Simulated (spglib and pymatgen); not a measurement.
Simulated powder pattern, Co Kα, λ = 1.79026 Å (kinematic, ideal powder, no thermal factors, no anomalous dispersion; the 14 strongest lines at most, above 1 %, up to 2θ = 90°):

```json
[
 {"2θ (°)": "14.84", "I/Imax (%)": "44"},
 {"2θ (°)": "15.08", "I/Imax (%)": "46"},
 {"2θ (°)": "18.30", "I/Imax (%)": "100"},
 {"2θ (°)": "20.51", "I/Imax (%)": "58"},
 {"2θ (°)": "22.53", "I/Imax (%)": "64"},
 {"2θ (°)": "23.36", "I/Imax (%)": "43"},
 {"2θ (°)": "28.38", "I/Imax (%)": "24"},
 {"2θ (°)": "28.39", "I/Imax (%)": "35"},
 {"2θ (°)": "32.21", "I/Imax (%)": "42"},
 {"2θ (°)": "35.77", "I/Imax (%)": "35"},
 {"2θ (°)": "36.24", "I/Imax (%)": "43"},
 {"2θ (°)": "39.83", "I/Imax (%)": "35"},
 {"2θ (°)": "40.86", "I/Imax (%)": "45"},
 {"2θ (°)": "53.95", "I/Imax (%)": "27"}
]
```

### Question
Which structure gives this pattern?
(A) Tl2Sn2S5, C2/c (No. 15), a = 11.2465 Å, b = 7.8015 Å, c = 11.5812 Å, α = γ = 90.00°, β = 108.55°
(B) SnPS3, Pc (No. 7), a = 6.5966 Å, b = 7.5714 Å, c = 11.8408 Å, α = γ = 90.00°, β = 123.76°
(C) Na10SrSn12, I-43m (No. 217), a = b = c = 11.2578 Å, α = β = γ = 90.00°
(D) Na6Sn2S7, C2/c (No. 15), a = 9.4274 Å, b = 10.7117 Å, c = 15.1543 Å, α = γ = 90.00°, β = 105.46°

### Answer
D, Na6Sn2S7, C2/c (No. 15), a = 9.4274 Å, b = 10.7117 Å, c = 15.1543 Å, α = γ = 90.00°, β = 105.46°

Other candidates: SnPS3, DFT-relaxed, Materials Project mp-13923; Na10SrSn12, DFT-relaxed, Materials Project mp-30253; Tl2Sn2S5, DFT-relaxed, Materials Project mp-7499.

Coordinates from mp-4907 of the Materials Project (computed, not measured). Analysis: spglib and pymatgen, 0.01 Å.
